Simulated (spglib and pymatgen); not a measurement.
Space group P2₁2₁2₁ (No. 19); a = 5.4771 Å, b = 9.3959 Å, c = 10.2707 Å, α = 90.00°, β = 90.00°, γ = 90.00°

```csv
atom,site,symmetry,x,y,z
Pr,4a,1,0.0321,0.2173,0.1382
Pr,4a,1,0.0270,0.1047,0.5414
Te,4a,1,0.5427,0.0044,0.3576
O,4a,1,0.4341,0.1474,0.4784
O,4a,1,0.7175,0.3890,0.0660
O,4a,1,0.2519,0.4144,0.0099
O,4a,1,0.1951,0.6375,0.1756
O,4a,1,0.3357,0.0546,0.2162
O,4a,1,0.3214,0.3649,0.2562
```

### Question
Treat the ions as point charges Pr +3, Te +6, O -2: what are the Madelung potentials and the lattice sum per formula unit?

### Answer
Ewald energy -415.80 eV per Pr2TeO6 (-40119 kJ/mol). Potentials: Pr (4a at 0.032, 0.217, 0.138) -30.19 V, Pr (4a at 0.027, 0.105, 0.541) -29.49 V, Te (4a) -60.25 V, O (4a at 0.434, 0.147, 0.478) 24.43 V, O (4a at 0.718, 0.389, 0.066) 23.96 V, O (4a at 0.252, 0.414, 0.010) 24.65 V, O (4a at 0.195, 0.637, 0.176) 23.83 V, O (4a at 0.336, 0.055, 0.216) 24.28 V, O (4a at 0.321, 0.365, 0.256) 24.38 V (zero of potential: the cell average). This is the point-charge term alone, without repulsion, polarisation or covalency.

The structure is the DFT-relaxed one (GGA, GGA+U or r2SCAN) of Materials Project entry mp-1209377. (spglib and pymatgen; tolerance 0.01 Å.)
